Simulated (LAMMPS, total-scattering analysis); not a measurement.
# Cu49Zr51 at several temperatures, unlabelled

Cu49Zr51 (Cu 49.2, Zr 50.8 atom %) was run from a melt by classical molecular dynamics (LAMMPS) with the Finnis-Sinclair Cu-Zr potential (Mendelev, file CuZr_mm.eam.fs of the LAMMPS distribution), 600 atoms, and sampled at 300, 1210 and 1840 K. S(Q) is the Faber–Ziman total, Σ ci cj fi fj (Sij − 1)/⟨f⟩² + 1. Below 4 Å⁻¹ the partials are summed on the cell's own reciprocal vectors (from 0.28 Å⁻¹) and folded with a Gaussian of σ = 0.07 Å⁻¹; above it they are transforms of g(r) out to 11.2 Å, tapered over the last 40 %. X-rays take neutral-atom form factors, neutrons coherent lengths (Cu 7.718, Zr 7.16 fm). G(r) = 4πrρ₀[g(r) − 1] carries the resolution of a Lorch-windowed transform up to 22 Å⁻¹. The patterns are simulated, not measured. An empirical potential describes the real material only near what it was fitted to; melting points and liquid densities can be off by several percent.

X-ray S(Q):

```tsv
Q (Å⁻¹)	A	B	C
1.00	0.02	-0.01	0.01
1.25	0.04	-0.01	0.01
1.50	0.06	0.00	0.03
1.75	0.13	0.02	0.08
2.00	0.32	0.12	0.21
2.25	0.95	0.59	0.79
2.50	2.02	2.21	2.14
2.75	1.86	2.34	2.21
3.00	1.21	1.34	1.18
3.25	0.84	0.69	0.74
3.50	0.70	0.47	0.59
3.75	0.72	0.49	0.62
4.00	0.81	0.65	0.76
4.25	0.96	0.93	0.97
4.50	1.10	1.28	1.18
4.75	1.16	1.41	1.23
5.00	1.11	1.20	1.14
5.25	1.03	0.96	1.02
5.50	0.98	0.92	0.97
5.75	0.97	0.91	0.94
6.00	0.96	0.88	0.92
6.25	0.96	0.89	0.94
6.50	0.98	0.99	1.00
6.75	1.00	1.08	1.03
7.00	1.02	1.08	1.03
7.25	1.02	1.04	1.03
7.50	1.01	1.02	1.02
7.75	1.01	1.00	1.01
8.00	1.00	0.98	1.00
```

Maxima of the X-ray G(r), r in Å (Å⁻²): A: 2.92 (1.9), 5.54 (0.6), 7.88 (0.3); B: 2.88 (3.4), 5.61 (1.0), 7.79 (0.5); C: 2.92 (2.4), 5.48 (0.8), 7.74 (0.4).

**Question.** Match A to C with the temperatures and say which state each is in.

The highest of the first maxima of G(r) sinks as thermal motion grows: B 3.37, C 2.42, A 1.86. The oscillations beyond 6 Å have r.m.s. B 0.43, C 0.33, A 0.20 Å⁻².

| pattern | T (K) | state | density (g/cm³) | largest m.s.d. (Å²) | Q6 |
| --- | --- | --- | --- | --- | --- |
| B | 300 | rigid | 7.116 | 0.12 | 0.03 |
| C | 1210 | liquid | 6.916 | 3.72 | 0.02 |
| A | 1840 | liquid | 6.704 | 20.27 | 0.03 |

Q6 is the global bond-order parameter: in a liquid or glass it falls as one over the root of the number of bonds (a few hundredths in 600 atoms, up to 0.15 in 64), and in a crystal it lies between about 0.1 and 0.65 by structure.

Measured cost of a run of the study that this comes from (LAMMPS, dynamics of 37438 steps in all, Zr61Cu59, 600 atoms): 86 s on 1 thread of Arm Neoverse V1, shared host.

[Logs are printed without paths, hosts, clocks, repeated set-up lines and the standing remarks that a program may print on its own settings, such as how far it seeks lower states.]
